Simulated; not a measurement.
# 1T-MnS2 monolayer in a perpendicular field, part 2 of 2

Wanted: the out-of-plane response of the 1T-MnS2 monolayer. A positive field points along +c.

Plane-wave DFT, PBE-D3(BJ), built-in PAW.

So far. Step 2 (Relaxation): The lattice constant a goes from 3.326 to 3.284 Å.

### 3. Atoms held, field 0

A sawtooth potential applies the field, turning back in the middle of the vacuum. With the dipole correction the typed value is the field outside the slab. The induced dipole is small, so the SCF threshold is tight.

The cell differs from the one that the last finished run ended in (c 36.208 → 20.681 Å).

File input.yaml:

```yaml
crystal:
  lattice:
    - [3.2839150456, 0.0, 0.0]
    - [-1.6419575228, 2.8439538534, 0.0]
    - [0.0, 0.0, 20.6807865048]
  atoms:
    - { symbol: S, position: [0.6666666667, 0.3333333333, 0.4351865437], spin: -0.01 }
    - { symbol: Mn, position: [0.0, 0.0, 0.5], spin: 2.66 }
    - { symbol: S, position: [0.3333333333, 0.6666666667, 0.5648134563], spin: -0.01 }
magnetization:
  spin_polarized: true
kpoints:
  mp_grid: { grid: [18, 18, 1] }
  band_path:
    path: [[0, 0, 0], [0.5, 0, 0], [0.33333333, 0.33333333, 0], [0, 0, 0]]
    npoints: 16
hamiltonian:
  xc: pbe
  dispersion: d3bj
scf:
  occupations: { method: fermi_dirac, width: 0.02585 }
  convergence: { dr2_threshold: 1.0e-10 }
efield:
  axis: 3
  dipole_correction: true
  ramp_position: 0.97
  ramp_width: 0.06
  amplitude: 0
output:
  dos: { projected: true, e_range: [-6, 5] }
  write_potential: true
  write_density: true
  volumetric_format: npy
  elf: true
```

Launch:

```sh
dft run input.yaml --threads 2 --pin off --max-ram 3072MiB --backend cpu --events-out ev --progress --plain --runs-dir out
```

Numbers of over 12 decimals in the logs are rounded to 6 here.

The program printed:

```text
[...]
Crystal: 3 atoms, lattice volume = 193.144 Å³
Basis set: ecut = 420 eV, 3837 PW (Γ)
Bands: 19, of which v1, the nominal top of the filled ones, is band 14 counted from 1 (13 counted from 0)
Symmetry: 6 space group operations
k-points: 37 of 324 (time reversal used)
[...]
Starting moments: Σ|m| = 2.68 μB on 3 of 3 sites
[...]
SCF iter   1: F=—  HF=-5704.047911 eV  |F-HF|=—  |Δ(HF+E_count)|=         —  Δρ=2.02e-2 (↑1.48e-2 ↓2.02e-2)  dr2=1.10e0  dr2_m=2.95e-1  M=2.849 μB ∫|m|=3.004 μB  β_m=1.00  ethr=3.10e-3  p=0.000 e·Å  D=2.74e-14 V/Å  ΔV_dip=-0.00 eV  dr2_dipole=1.17e-10  V_vac-E_F(+/−)=5.77/5.77 eV  ⟨swp⟩=10.9  Hψ=10111  notcnv=0
[...]
efield: sawtooth ramp at fractional position 0.9700 (set: `efield.ramp_position`, or a place that a band, a saddle search or an elastic batch's reference lends), width 0.0600; the density the first Hamiltonian is built on has a dipole p = 0.000 e·Å; the dipole correction subtracts the counter field D = 2.74e-14 V/Å, which shifts the + side's vacuum level by -0.00 eV against the − side's; the planar-averaged density in the ramp window peaks in size at 1.4e-8 e/Å³
[...]
SCF iter   2: F=—  HF=-5704.492301 eV  |F-HF|=—  |Δ(HF+E_count)|=   4.44e-1  Δρ=7.29e-3 (↑5.98e-3 ↓7.29e-3)  dr2=2.26e-1  dr2_m=5.99e-3  M=2.852 μB ∫|m|=3.062 μB  β_m=0.37  ethr=3.10e-3  p=0.000 e·Å  D=1.50e-6 V/Å  ΔV_dip=-0.00 eV  dr2_dipole=3.22e-11  V_vac-E_F(+/−)=5.35/5.35 eV  ⟨swp⟩=3.1  Hψ=3144  notcnv=0  defer=72
density mixer auto → msr1: a metal under ldos (density of states about μ 0.73 of a free-electron gas's, 12 screened modes)
SCF iter   3: F=—  HF=-5705.058654 eV  |F-HF|=—  |Δ(HF+E_count)|=   5.66e-1  Δρ=3.79e-3 (↑3.79e-3 ↓3.51e-3)  dr2=4.35e-2  dr2_m=9.56e-3  M=2.862 μB ∫|m|=3.074 μB  β_m=0.64  ethr=8.39e-4  p=-0.000 e·Å  D=-1.93e-6 V/Å  ΔV_dip=0.00 eV  dr2_dipole=6.06e-11  V_vac-E_F(+/−)=5.35/5.35 eV  ⟨swp⟩=2.7  Hψ=2312  notcnv=0  defer=72
[...]
SCF iter  11: F=-5705.310593 eV  HF=-5705.310593 eV  |F-HF|=4.37e-11  |Δ(HF+E_count)|=  3.82e-11  Δρ=8.87e-8 (↑3.33e-8 ↓8.87e-8)  dr2=1.92e-11  dr2_m=4.69e-12  M=2.877 μB ∫|m|=3.051 μB  ethr=1.00e-12  p=-0.000 e·Å  D=-3.02e-8 V/Å  ΔV_dip=0.00 eV  dr2_dipole=1.15e-14  V_vac-E_F(+/−)=5.67/5.67 eV  ⟨swp⟩=5.9  Hψ=5554  notcnv=0
SCF 1 converged in 11 iterations: F = -5705.310593 eV  dr2 = 1.92e-11
[...]
NSCF: frozen V_eff on 49 k-points
efield: sawtooth ramp at fractional position 0.9700 (kept from the solve that this one continues, or follows in the run), width 0.0600; the density the first Hamiltonian is built on has a dipole p = -0.000 e·Å; the dipole correction subtracts the counter field D = -3.02e-8 V/Å, which shifts the + side's vacuum level by +0.00 eV against the − side's; the planar-averaged density in the ramp window peaks in size at 1.1e-7 e/Å³
SCF converged after 11 iterations
Magnetization: 2.8771 μB (14.9385 up, 12.0615 down)
Absolute magnetization: 3.0506 μB (∫|ρ↑−ρ↓|, with the PAW one-centre terms)
[...]
Per-site moments (μB) at R_I (Å): [(-0.011326, 0.957796), (2.660839, 0.957796), (-0.011326, 0.957796)]
Free energy (F): -5705.310593 eV
[...]
Internal energy: -5705.307981 eV  (E = F + TS)
E sigma→0 (E₀):  -5705.309287 eV
Entropy (-TS):   -0.002612 eV (-0.871 meV/atom)
Fermi energy:    -1.804137 eV
Dipole field:    D = 0.000000 V/Å  (p = 0.000000 e·Å, saw-weighted, corrected)
Work function:   Φ+ = 5.6706 eV   Φ− = 5.6706 eV
Levels:          The Fermi level and band energies are counted from a zero that moves with the ramp; work functions are not
[...]
--- Band table (eV; the first three rows and the last of 74) ---
  k-point 0 ↑: bands = [... 10 lower, -4.4576, -3.5519, -3.2958, -1.6901, -1.6901, 0.4005, 0.4005, 3.2330, ... 1 higher]
  k-point 1 ↑: bands = [... 10 lower, -4.4867, -3.5861, -3.2219, -1.8239, -1.7074, 0.2072, 0.3610, 3.2991, ... 1 higher]
  k-point 2 ↑: bands = [... 10 lower, -4.5635, -3.6915, -3.0449, -2.1360, -1.7707, -0.2439, 0.2655, 3.4851, ... 1 higher]
  k-point 36 ↓: bands = [... 10 lower, -4.3895, -4.3895, -1.0208, -0.5532, -0.5532, 0.3774, 0.3774, 5.4043, ... 1 higher]
```

The job ended after 25 s (2 threads of Arm Neoverse V1, shared host; peak memory 0.64 GiB).

This step gave:

```
energy at zero smearing   : -5705.3093 eV
site moments              : -0.01133, 2.661, -0.01133 μB
work function, upper face : 5.671 eV
dipole along the normal   : 1.25e-7 e·Å
```

Running mean over a fixed 2.7 Å (it still follows the layers) of the planar mean; the ramp of the sawtooth is left out. Table of electron's electrostatic potential energy less the Fermi level by z:

```tsv
z (Å)	electron's electrostatic potential energy less the Fermi level (eV)
2.87	5.67
3.30	5.67
3.73	5.67
4.02	5.67
4.45	5.67
4.88	5.67
5.31	5.67
5.74	5.66
6.03	5.63
6.46	5.53
6.89	5.12
7.32	3.80
7.76	1.82
8.19	-0.242
8.47	-1.59
8.90	-3.98
9.34	-6.37
9.77	-7.84
10.20	-8.27
10.48	-8.27
10.91	-7.84
11.35	-6.37
11.78	-3.98
12.21	-1.59
12.49	-0.242
12.93	1.82
13.36	3.80
13.79	5.12
14.22	5.53
14.65	5.63
14.94	5.66
15.37	5.67
15.80	5.67
16.23	5.67
16.66	5.67
16.95	5.67
17.38	5.67
17.81	5.67
```

The density of states has structure finer than the step of the table below, so its rows give means over 0.25 eV, whole bins alone (the curve runs from -6 to 1.99 eV). Peaks (eV: height): total -4.700: 11.0, -4.040: 11.8, -3.020: 7.91, -2.220: 6.33, 1.110: 9.36, 1.250: 7.90, 1.420: 13.1; up -4.870: 3.45, -4.040: 11.4, -3.900: 5.06, -2.220: 5.08, -2.060: 3.51, -1.070: 3.03, 1.640: 3.67; down -4.700: 9.36, -3.020: 6.54, -0.980: 3.70, 0.400: 2.90, 1.110: 8.07, 1.250: 6.94, 1.420: 12.1.

The density of states by energy, zero at the Fermi level; means over each step; values in states/eV a cell:

```tsv
energy (eV)	total	up	down
-5.75	1.00	0.574	0.429
-5.50	1.41	0.926	0.483
-5.25	1.88	1.30	0.578
-5.00	2.87	2.08	0.784
-4.75	4.39	1.91	2.47
-4.50	2.04	0.527	1.52
-4.25	3.03	1.72	1.30
-4.00	4.13	3.69	0.438
-3.75	2.10	1.70	0.400
-3.50	2.59	1.22	1.38
-3.25	3.37	1.22	2.15
-3.00	5.10	1.60	3.49
-2.75	2.41	1.40	1.02
-2.50	1.96	1.000	0.962
-2.25	4.07	2.81	1.26
-2.00	3.48	2.23	1.25
-1.75	3.01	1.76	1.26
-1.50	2.46	1.56	0.895
-1.25	3.08	2.24	0.839
-1.00	2.81	1.71	1.10
-0.75	1.10	0.935	0.169
-0.50	0.753	0.628	0.124
-0.25	0.509	0.433	0.0758
0.00	1.07	0.413	0.653
0.25	1.35	0	1.35
0.50	1.44	0	1.44
0.75	1.43	0.607	0.819
1.00	4.66	1.62	3.04
1.25	4.86	1.04	3.82
1.50	3.61	1.84	1.77
1.75	2.25	2.25	0
```

Projected DOS per atom over height of the atomic layer and energy from the Fermi level. Layers: S Mn S from below.

Ten even steps from '0' (0.11 states/eV) to '9' (3.30 states/eV), each cell a mean:
```
111
161
191
020
030
010
000
000
313
222
232
262
121
252
232
121
252
121
424
222
111
000
```
Columns: height of the atomic layer (Å) from 9 to 11.7; rows upwards: energy from the Fermi level (eV) from -5.96 to 1.96.

Projected DOS per atom, spin up over height of the atomic layer and energy from the Fermi level. Layers: S Mn S from below.

Values in states/eV, 22 rows by 3 columns, each cell a mean:
```
0.53 0.52 0.53
0.53 0.64 0.53
0.42 0.54 0.42
0.17 0.24 0.17
0.00 0.00 0.00
0.16 0.02 0.16
0.20 0.09 0.20
0.32 0.26 0.32
0.65 0.63 0.65
0.48 0.80 0.48
0.38 0.93 0.38
0.43 1.88 0.43
0.27 0.56 0.27
0.25 1.09 0.25
0.26 0.67 0.26
0.35 0.64 0.35
0.59 1.78 0.59
0.23 0.53 0.23
0.56 0.55 0.56
0.59 0.65 0.59
0.30 0.34 0.30
0.18 0.19 0.18
```
Columns: height of the atomic layer (Å) from 9 to 11.7; rows upwards: energy from the Fermi level (eV) from -5.96 to 1.96.

Projected DOS per atom, spin down over height of the atomic layer and energy from the Fermi level. Layers: S Mn S from below.

Values in states/eV, 22 rows by 3 columns, each cell a mean:
```
0.07 0.22 0.07
0.13 1.64 0.13
0.27 2.76 0.27
0.07 0.70 0.07
0.11 1.24 0.11
0.04 0.50 0.04
0.03 0.04 0.03
0.05 0.06 0.05
0.43 0.10 0.43
0.38 0.14 0.38
0.52 0.19 0.52
0.53 0.19 0.53
0.38 0.25 0.38
0.68 0.93 0.68
0.74 0.65 0.74
0.30 0.22 0.30
0.24 0.16 0.24
0.52 0.24 0.52
0.86 0.28 0.86
0.27 0.14 0.27
0.19 0.11 0.19
0.11 0.06 0.11
```
Columns: height of the atomic layer (Å) from 9 to 11.7; rows upwards: energy from the Fermi level (eV) from -5.96 to 1.96.

Deep bands are left out, so band numbers here count from the lowest band kept and differ from the log's. The electronic bands at the labelled points (eV, zero at the Fermi level; # counts the bands kept):

```tsv
point	up #7	up #8	up #9	up #10	down #5	down #6	down #7	down #8
Γ	-1.49	0.11	0.11	2.20	0.08	0.08	0.12	0.12
halfway	-1.24	-1.02	-0.45	0.89	-1.37	-1.12	0.15	1.18
M	-2.17	-1.80	-1.73	1.71	-2.19	-1.72	-0.12	0.99
halfway	-2.12	-1.68	-1.37	1.09	-2.58	-2.29	0.51	1.07
K	-2.29	-1.41	-1.41	1.06	-2.59	-2.59	0.78	1.25
halfway	-1.47	-1.14	-0.65	1.03	-2.27	-1.16	0.53	1.09
Γ	-1.49	0.11	0.11	2.20	0.08	0.08	0.12	0.12
```

Spin density in the ca plane at fractional y = 0.000, with atoms of Mn within 0.2 Å of it.

Ten even steps from '0' (0.0 e/Å³) to '9' (4.8 e/Å³), each cell a mean:
```
00000000000000000000000363000000000000000000
00000000000000000000000010000000000000000000
00000000000000000000000000000000000000000000
00000000000000000000000000000000000000000000
00000000000000000000000000000000000000000000
00000000000000000000000000000000000000000000
00000000000000000000000000000000000000000000
00000000000000000000000131000000000000000000
00000000000000000000001595100000000000000000
```
Columns run along c (16.0 Å, from fractional 0.08 to 0.85 of the cell), rows up along a (3.3 Å). Atoms in or near the plane, at fractional coordinates: Mn at (0.50, 0.00).

ELF in the ca plane at fractional y = 0.000, with atoms of Mn within 0.2 Å of it. It is the smooth field of the valence electrons, not physical close to the nuclei.

Values, 5 rows by 16 columns, each cell a mean:
```
0.00 0.00 0.00 0.00 0.00 0.01 0.07 0.21 0.47 0.37 0.20 0.05 0.00 0.00 0.00 0.00
0.00 0.00 0.00 0.00 0.00 0.06 0.41 0.66 0.29 0.39 0.65 0.32 0.03 0.00 0.00 0.00
0.00 0.00 0.00 0.00 0.00 0.11 0.60 0.76 0.40 0.51 0.76 0.50 0.06 0.00 0.00 0.00
0.00 0.00 0.00 0.00 0.00 0.03 0.29 0.54 0.27 0.32 0.53 0.21 0.02 0.00 0.00 0.00
0.00 0.00 0.00 0.00 0.00 0.00 0.04 0.14 0.58 0.44 0.13 0.02 0.00 0.00 0.00 0.00
```
Columns run along c (16.0 Å, from fractional 0.08 to 0.85 of the cell), rows up along a (3.3 Å). Atoms in or near the plane, at fractional coordinates: Mn at (0.50, 0.00).

Valence density in the ca plane at fractional y = 0.000, with atoms of Mn within 0.2 Å of it. It is the smooth field of the valence electrons, not physical close to the nuclei.

Ten steps, logarithmic in the rise over the least value, from '0' (0 e/Å³) to '9' (23 e/Å³), each cell a mean:
```
00000000000000000000014897410000000000000000
00000000000000000000112454211000000000000000
00000000000000000001122222221100000000000000
00000000000000000011222111222110000000000000
00000000000000000011222111222110000000000000
00000000000000000011222111222100000000000000
00000000000000000001112333211100000000000000
00000000000000000000113676311000000000000000
00000000000000000000015898410000000000000000
```
Columns run along c (16.0 Å, from fractional 0.08 to 0.85 of the cell), rows up along a (3.3 Å). Atoms in or near the plane, at fractional coordinates: Mn at (0.50, 0.00).

The work function of the upper face is 5.67 eV.

### 4. Atoms held, field 0.1 V/Å

input.yaml, as its differences from that of step 3:

```diff
@@ -27,5 +27,4 @@
   ramp_width: 0.06
-  amplitude: 0
+  amplitude: 0.1
 output:
-  dos: { projected: true, e_range: [-6, 5] }
   write_potential: true
@@ -33,2 +32 @@
   volumetric_format: npy
-  elf: true
```

The program printed:

```text
[...]
Crystal: 3 atoms, lattice volume = 193.144 Å³
Basis set: ecut = 420 eV, 3837 PW (Γ)
Bands: 19, of which v1, the nominal top of the filled ones, is band 14 counted from 1 (13 counted from 0)
Symmetry: 6 space group operations
k-points: 37 of 324 (time reversal used)
[...]
Starting moments: Σ|m| = 2.68 μB on 3 of 3 sites
[...]
k-point 1 ↑: bands = [... 10 lower, -4.4871, -3.5868, -3.2220, -1.8243, -1.7078, 0.2068, 0.3606, 3.1480, ... 1 higher]
  k-point 2 ↑: bands = [... 10 lower, -4.5639, -3.6921, -3.0452, -2.1364, -1.7711, -0.2443, 0.2651, 3.3246, ... 1 higher]
  k-point 36 ↓: bands = [... 10 lower, -4.3981, -4.3817, -1.0212, -0.5546, -0.5527, 0.3749, 0.3791, 5.4031, ... 1 higher]
[key lines of the parts left out:]
SCF converged after 12 iterations
Magnetization: 2.8771 μB (14.9386 up, 12.0614 down)
Free energy (F): -5705.311818 eV
Fermi energy:    -1.804542 eV
Dipole field:    D = 0.022961 V/Å  (p = 0.024508 e·Å, saw-weighted, corrected)
```

It took 25 s on 2 threads; peak memory 0.64 GiB; 49 s of CPU time.

The dipole is 0.0245 e·Å.

### 5. Atoms held, field -0.1 V/Å

input.yaml, as its differences from that of step 4:

```diff
@@ -27,3 +27,3 @@
   ramp_width: 0.06
-  amplitude: 0.1
+  amplitude: -0.1
 output:
```

The program printed:

```text
[...]
Crystal: 3 atoms, lattice volume = 193.144 Å³
Basis set: ecut = 420 eV, 3837 PW (Γ)
Bands: 19, of which v1, the nominal top of the filled ones, is band 14 counted from 1 (13 counted from 0)
Symmetry: 6 space group operations
k-points: 37 of 324 (time reversal used)
[...]
Starting moments: Σ|m| = 2.68 μB on 3 of 3 sites
[...]
k-point 1 ↑: bands = [... 10 lower, -4.4871, -3.5868, -3.2220, -1.8243, -1.7078, 0.2068, 0.3606, 3.1480, ... 1 higher]
  k-point 2 ↑: bands = [... 10 lower, -4.5639, -3.6921, -3.0452, -2.1364, -1.7711, -0.2443, 0.2651, 3.3246, ... 1 higher]
  k-point 36 ↓: bands = [... 10 lower, -4.3981, -4.3817, -1.0212, -0.5546, -0.5527, 0.3749, 0.3791, 5.4031, ... 1 higher]
[key lines of the parts left out:]
SCF converged after 11 iterations
Magnetization: 2.8771 μB (14.9386 up, 12.0614 down)
Free energy (F): -5705.311818 eV
Fermi energy:    -1.804541 eV
Dipole field:    D = -0.022962 V/Å  (p = -0.024509 e·Å, saw-weighted, corrected)
```

Elapsed: 25 s, on 2 threads; peak memory 0.62 GiB; 48 s of CPU time.

The dipole is -0.0245 e·Å.

### 6. Response, atoms held

This step: plane-wave DFT, PBE-D3(BJ), built-in PAW; response to a field along the normal, atoms held.

The dipoles give the slope, and the difference of two potentials shows where the field is screened.

Numbers from this step:

* equivalent conductor thickness p/(ε₀AE): 4.749 Å
* distance between the outer atoms: 2.681 Å

Dipole of the cell against applied field:

```tsv
applied field (V/Å)	dipole of the cell (e·Å)
-0.1000	-0.0245
0.0000	1.2e-7
0.1000	0.0245
```

The total moment stays at 2.88 μB for applied field from -0.1 to 0.1 V/Å.

Local field over the applied field, running mean. From the potentials at -0.1 and 0.1 V/Å; running mean over 2.5 Å. The local field over applied field by z:

z (Å), local field over applied field and a bar:
```
      4.5      0.999 ##############################
      5.0      0.997 ##############################
      5.5      0.990 ##############################
      6.0      0.972 #############################
      6.5      0.924 ############################
      7.0      0.823 #########################
      7.5      0.667 ####################
      8.0      0.489 ##############
      8.5      0.309 #########
      9.0      0.161 ####
      9.5      0.070 #
     10.0      0.028 
     10.5      0.022 
     11.0      0.050 #
     11.5      0.121 ###
     12.0      0.250 #######
     12.5      0.423 ############
     13.0      0.604 ##################
     13.5      0.772 #######################
     14.0      0.895 ###########################
     14.5      0.959 #############################
     15.0      0.985 ##############################
     15.5      0.995 ##############################
     16.0      0.998 ##############################
     16.5      1.000 ##############################
```

Electrons, planar mean, per unit field. Table of induced electron density by z:

```tsv
z (Å)	induced electron density (e/Å³ per V/Å)
4.02	1.3e-6
4.31	2.5e-6
4.74	7.1e-6
5.03	1.4e-5
5.46	3.8e-5
5.74	7.3e-5
6.03	1.4e-4
6.46	3.4e-4
6.75	6.0e-4
7.04	0.00105
7.47	0.00218
7.76	0.00314
8.19	0.00357
8.47	0.00243
8.76	0.00116
9.19	0.00102
9.48	4.7e-4
9.77	-5.1e-4
10.20	-1.4e-4
10.48	1.4e-4
10.91	5.1e-4
11.20	-4.7e-4
11.49	-0.00102
11.92	-0.00116
12.21	-0.00243
12.49	-0.00357
12.93	-0.00314
13.21	-0.00218
13.64	-0.00105
13.93	-6.0e-4
14.22	-3.4e-4
14.65	-1.4e-4
14.94	-7.3e-5
15.22	-3.8e-5
15.65	-1.4e-5
15.94	-7.1e-6
16.37	-2.5e-6
16.66	-1.3e-6
```

By hand: between -0.1 and 0.1 V/Å the dipole changes by 0.04902 e·Å, a slope of 0.2451 e·Å²/V. A perfect conductor of thickness t has p = ε₀AEt, so t = 180.95 × 0.2451 / 9.339 = 4.75 Å (e/ε₀ = 180.95 V·Å, A in Å²).

The induced dipole is that of a conductor 4.75 Å thick.

### 7. Results

| Property | Result |
| --- | --- |
| gap without field | none |
| work function, upper face | 5.67 eV |
| equivalent conductor thickness, atoms held | 4.75 Å |

In words: The induced dipole equals that of a perfect conductor 4.75 Å thick, while the outer atoms lie 2.68 Å apart. There is no gap over 0.03 eV, with or without the field. For an open d or f shell that can be the fault of a semilocal functional without a Hubbard term. The magnetic order is the one reached from the typed start; other orders were not compared.

[Logs are printed without paths, hosts, clocks, repeated set-up lines and the standing remarks that a program may print on its own settings, such as how far it seeks lower states.]

[Hosts, paths, dates, database ids (printed as entryN), source tags and the programs' standing remarks are cut or masked in the printed files.]

[Maps of the electrostatic potential energy from the program leave out the sawtooth potential of an applied field or a dipole correction, so their vacuum need not be flat; planar profiles and work functions include it.]

[The density of states shown here was stored with 400 of the rows of the run's finer table, so its peaks can read low, often by over a quarter, or be missed, and its means over a window can be off by a tenth or more.]
